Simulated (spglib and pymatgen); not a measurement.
## Nd$_{2}$Co$_{5}$B$_{2}$ structure problem

A powder of Nd2Co5B2 is hexagonal.

Simulated powder pattern, Cu Kα, λ = 1.54184 Å (kinematic, ideal powder, no thermal factors, no anomalous dispersion; the 18 strongest lines at most, above 1 %, up to 2θ = 90°):

```csv
2θ (°),I/Imax (%)
20.28,19
33.37,24
34.62,42
35.72,8.3
35.79,12
37.16,100
39.12,17
40.19,29
40.45,85
44.19,88
63.63,8.7
63.72,43
68.72,23
73.04,28
74.51,24
84.84,7.8
84.92,18
86.99,8.4
```

Q: Assign Miller indices and find the cell.

A: Centring P, a = b = 5.182 Å, c = 20.108 Å, α = β = 90.00°, γ = 120.00°. Lines: 20.28° (1 0 -1 1), 33.37° (1 0 -1 6), 34.62° (1 1 -2 0), 35.72° (0008), 35.79° (1 1 -2 2), 37.16° (1 0 -1 7), 39.12° (1 1 -2 4), 40.19° (2 0 -2 0), 40.45° (2 0 -2 1), 44.19° (1 1 -2 6), 63.63° (1 0 -1 13), 63.72° (2 1 -3 7), 68.72° (3 0 -3 6), 73.04° (2 2 -4 0), 74.51° (2 0 -2 13), 84.84° (2 1 -3 13), 84.92° (3 1 -4 7), 86.99° (4 0 -4 1). The structure behind the pattern has space group P6₃/mmc (No. 194); the lines alone need not fix it.

Coordinates from mp-1198836 of the Materials Project (computed, not measured). (spglib and pymatgen; tolerance 0.01 Å.)
